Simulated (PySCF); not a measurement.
Gas-phase reaction: 4 SnH₂Cl₂ ⇌ 2 SnCl₃ + 2 SnH₃Cl + H₂

Method: PySCF energies (xtb for GFN2) plus ideal-gas RRHO corrections (1 bar). † marks an energy on the PBE0/def2-TZVP geometry and frequencies; other levels use their own. MP2 freezes the core. Open shells (unrestricted): SnCl₃ (multiplicity 2); the rest are closed-shell singlets. GFN2 has no spin-polarisation term. B3LYP is the form with VWN-RPA correlation. Sn: scalar-relativistic def2 core potential, no spin-orbit coupling. SnH₂Cl₂, SnCl₃, SnH₃Cl: computed as isolated molecules; such fragments, hydroxides, amides, oligomers or adducts are transient or little studied in the gas. MP2 isn't extrapolated to the basis-set limit; its ΔH°(298 K) is 171.1 kJ in def2-SVP and 174.3 kJ in def2-TZVPP. The harmonic model lacks anharmonicity and excited electronic states, which grow with temperature; levels with a mode under 35 cm⁻¹ are left out. Soft modes under 120 cm⁻¹ make the harmonic entropy rough for SnH₂Cl₂, SnCl₃.

| level | ΔE electronic, kJ | ΔH°(298 K), kJ | ΔS°(298 K), J/K | ΔG°(600 K), kJ |
|---|---|---|---|---|
| B3LYP/def2-TZVP† | 124 | 119 | 127 | 42 |
| BLYP/def2-TZVP† | 91 | 86 | 127 | 9 |
| GFN2-xTB | -64 | -57 | 131 | -135 |
| HF/def2-TZVP† | 143 | 137 | 127 | 60 |
| MP2/def2-SVP† | 176 | 171 | 127 | 94 |
| PBE0/def2-SVP† | 153 | 148 | 127 | 71 |
| r2SCAN/def2-TZVP† | 134 | 129 | 127 | 52 |
ΔH° is lowest at GFN2-xTB and highest at MP2/def2-SVP†. No reference value is set beside these.
